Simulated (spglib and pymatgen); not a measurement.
## NaPS3: a form to analyse

```yaml
crystal:
  lattice:
    - [6.73970, 0.00000, 0.00000]
    - [0.00000, 7.89050, 0.00000]
    - [-0.03496, 0.00000, 9.13255]
  atoms:
    - { symbol: Na, position: [0.28690, 0.51360, 0.70930] }
    - { symbol: Na, position: [0.71310, 0.48640, 0.29070] }
    - { symbol: Na, position: [0.71310, 0.01360, 0.29070] }
    - { symbol: Na, position: [0.28690, 0.98640, 0.70930] }
    - { symbol: P, position: [0.78740, 0.75000, 0.61230] }
    - { symbol: P, position: [0.21260, 0.25000, 0.38770] }
    - { symbol: P, position: [0.67700, 0.75000, 0.92340] }
    - { symbol: P, position: [0.32300, 0.25000, 0.07660] }
    - { symbol: S, position: [0.23460, 0.05150, 0.22830] }
    - { symbol: S, position: [0.76540, 0.94850, 0.77170] }
    - { symbol: S, position: [0.76540, 0.55150, 0.77170] }
    - { symbol: S, position: [0.23460, 0.44850, 0.22830] }
    - { symbol: S, position: [0.38270, 0.75000, 0.95110] }
    - { symbol: S, position: [0.61730, 0.25000, 0.04890] }
    - { symbol: S, position: [0.54980, 0.75000, 0.47970] }
    - { symbol: S, position: [0.45020, 0.25000, 0.52030] }
    - { symbol: S, position: [0.85500, 0.75000, 0.09640] }
    - { symbol: S, position: [0.14500, 0.25000, 0.90360] }
    - { symbol: S, position: [0.05120, 0.75000, 0.51370] }
    - { symbol: S, position: [0.94880, 0.25000, 0.48630] }
```

Convert this structure to an XYZ file.


```xyz
20
Lattice="6.7397 0.0000 0.0000 0.0000 7.8905 0.0000 -0.0350 0.0000 9.1326" Properties=species:S:1:pos:R:3 pbc="T T T"
Na     1.9088     4.0526     6.4777
Na     4.7959     3.8379     2.6548
Na     4.7959     0.1073     2.6548
Na     1.9088     7.7832     6.4777
P      5.2854     5.9179     5.5919
P      1.4193     1.9726     3.5407
P      4.5305     5.9179     8.4330
P      2.1742     1.9726     0.6996
S      1.5732     0.4064     2.0850
S      5.1316     7.4841     7.0476
S      5.1316     4.3516     7.0476
S      1.5732     3.5389     2.0850
S      2.5460     5.9179     8.6860
S      4.1587     1.9726     0.4466
S      3.6887     5.9179     4.3809
S      3.0160     1.9726     4.7517
S      5.7591     5.9179     0.8804
S      0.9457     1.9726     8.2522
S      0.3271     5.9179     4.6914
S      6.3776     1.9726     4.4412
```

Structure: Materials Project mp-1189520, relaxed with DFT. (spglib and pymatgen; tolerance 0.01 Å.)
